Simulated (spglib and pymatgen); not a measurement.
Sr$_{3}$(AsO$_{4}$)$_{2}$ in R-3m

Space group R-3m, hexagonal axes (No. 166); a = b = 5.597 Å, c = 20.099 Å, α = β = 90.00°, γ = 120.00°

```json
[
 {"atom": "Sr", "site": "3a", "symmetry": "-3m", "x": "0.0000", "y": "0.0000", "z": "0.0000"},
 {"atom": "Sr", "site": "6c", "symmetry": "3m", "x": "0.0000", "y": "0.0000", "z": "0.2030"},
 {"atom": "As", "site": "6c", "symmetry": "3m", "x": "0.0000", "y": "0.0000", "z": "0.4063"},
 {"atom": "O", "site": "18h", "symmetry": ".m", "x": "0.1680", "y": "0.3359", "z": "0.1012"},
 {"atom": "O", "site": "6c", "symmetry": "3m", "x": "0.0000", "y": "0.0000", "z": "0.3225"}
]
```

### Question
Decompose the zone-centre vibrations into irreducible representations and say which are IR or Raman active.

### Answer
Point group -3m, 13 atoms in the primitive cell, 39 modes. Γ = 5A1g + A2g + 6Eg + A1u + 6A2u + 7Eu. Acoustic: A2u + Eu. IR active: 5A2u + 6Eu. Raman active: 5A1g + 6Eg. Silent: A2g + A1u. (Labels as in phonopy's character tables, standard setting.)

Structure: Materials Project mp-755082, relaxed with DFT. (spglib and pymatgen; tolerance 0.01 Å.)
